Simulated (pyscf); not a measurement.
Structures and frequencies: ωB97X-D3(BJ)/def2-SVP in PySCF.

Q: Estimate by transition-state theory the rate constant of H₃Si–O–SnH₃ (SMILES [SiH3][O][SnH3]) + H₂O (SMILES O) -> HO–SiH₃ (SMILES O[SiH3]) + HO–SnH₃ (SMILES [OH][SnH3]) (singlet surface; O–Sn, H–O broken, H–O, O–Sn formed) at 600 K, with ωB97M-D3(BJ)/def2-TZVP energies (ideal gas, 1 atm, RRHO with modes under 100 cm⁻¹ raised to 100, one conformer, R ln 2 for chiral ones without a mode under 150 cm⁻¹; no tunnelling).

A: The electronic barrier is 10.4 kcal/mol and the thermal terms add +21.0, so ΔG‡ = 31.4 kcal/mol. With k_BT/h = 1.25e+13 s⁻¹ and RT = 1.192 kcal/mol, and a volume of 8.18e-20 cm³ per molecule at 1 atm, k = 3.8e-18 cm³ molecule⁻¹ s⁻¹. Wigner's tunnelling factor for 676i cm⁻¹ would be 1.11. A shift of 1 kcal/mol in the barrier changes k by a factor 2.3. On the reactant side the descent ends in a complex (not fully relaxed), 7.5 kcal/mol under the separated species and 17.5 kcal/mol under the saddle at ωB97X-D3(BJ)/def2-TZVP. On the product side the descent ends in a bound adduct, 9.4 kcal/mol under the separated species and 13.7 kcal/mol under the saddle at ωB97X-D3(BJ)/def2-TZVP. This is the saddle that the search found; another between the same sides may lie lower. Elements past Kr carry the def2 core potentials, without spin-orbit coupling.
